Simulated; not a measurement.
A set of related cells and their volume per atom.

Cell A: TiNi (CsCl type, Pm-3m), 2 atoms in the cell; spin state with PBE: no moments, k-point mesh 16×16×16 on the run's own vectors.
```yaml
crystal:
  lattice:
    - [3.01229, 0.00000, 0.00000]
    - [0.00000, 3.01229, 0.00000]
    - [0.00000, 0.00000, 3.01229]
  atoms:
    - { symbol: Ti, position: [0.50000, 0.50000, 0.50000] }
    - { symbol: Ni, position: [0.00000, 0.00000, 0.00000] }
```

Cell B: TiNi (P2₁/m), 4 atoms in the cell; this is a cell whose start was taken from, or built on, an entry of a structure database, and that this text hasn't matched to a measured one; spin state with PBE: no moments, k-point mesh 18×12×10 on the run's own vectors.
```
CELL_PARAMETERS angstrom
      2.93678     0.00000     0.00139
      0.00000     4.02208     0.00000
     -1.28517     0.00000     4.69123
ATOMIC_POSITIONS crystal
  Ti 0.63220 0.75000 0.78632
  Ti 0.36780 0.25000 0.21368
  Ni 0.92381 0.75000 0.33037
  Ni 0.07619 0.25000 0.66963
```

Plane-wave PAW calculations with the program, its PAW set soft_1. Each column's cells are at rest at that level. The structures are the rest points that the relaxations reached, not proven lowest. The meshes named are those of the closing points.

Values (Å³):

```
system    PBE
------  -----
A       13.67
B       13.85
```

With PBE the value of B exceeds that of A by 0.18 Å³.
